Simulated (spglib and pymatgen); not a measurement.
A powder of CrB$_{2}$ is hexagonal.

Simulated powder pattern, Cu Kα1, λ = 1.54056 Å (kinematic, ideal powder, no thermal factors, no anomalous dispersion; the 18 strongest lines at most, above 1 %, up to 2θ = 90°):

```
2θ (°)  I/Imax (%)
------  ----------
29.44           23
34.98           66
46.35          100
61.08          8.2
62.74           22
70.80          9.9
72.37           13
73.90          6.0
81.48           16
```

### Question
Index the lines and give the lattice centring and cell parameters.

### Answer
Centring P, a = b = 2.9593 Å, c = 3.0319 Å, α = β = 90.00°, γ = 120.00°. Lines: 29.44° (0001), 34.98° (1 0 -1 0), 46.35° (1 0 -1 1), 61.08° (0002), 62.74° (1 1 -2 0), 70.80° (1 1 -2 1), 72.37° (1 0 -1 2), 73.90° (2 0 -2 0), 81.48° (2 0 -2 1). The structure behind the pattern has space group P6/mmm (No. 191); the lines alone need not fix it.

Structure: Materials Project mp-374, relaxed with DFT. Analysis: spglib and pymatgen, 0.01 Å.
